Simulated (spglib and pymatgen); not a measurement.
Cs(FeAs)2: a form to analyse

Here is the system:

```
CELL_PARAMETERS angstrom
     -1.83584     1.83584     8.00644
      1.83584    -1.83584     8.00644
      1.83584     1.83584    -8.00644
ATOMIC_POSITIONS crystal
  Cs 0.00000 0.00000 0.00000
  Fe 0.75000 0.25000 0.50000
  Fe 0.25000 0.75000 0.50000
  As 0.65563 0.65563 0.00000
  As 0.34437 0.34437 0.00000
```

Q: What is the symmetry of this crystal? Give space group, standard cell and sites.

A: Tetragonal, point group 4/mmm, Pearson symbol tI10; the primitive cell holds 5 atoms. Sites, in one of the equivalent choices of origin:

Space group I4/mmm (No. 139); a = b = 3.6717 Å, c = 16.0129 Å, α = β = γ = 90.00°

```
atom  site  symmetry       x       y       z
----  ----  --------  ------  ------  ------
Cs      2a     4/mmm  0.0000  0.0000  0.0000
Fe      4d      -4m2  0.0000  0.5000  0.2500
As      4e       4mm  0.0000  0.0000  0.3444
```

Structure: Materials Project mp-28884, relaxed with DFT. By spglib and pymatgen, symprec 0.01 Å.
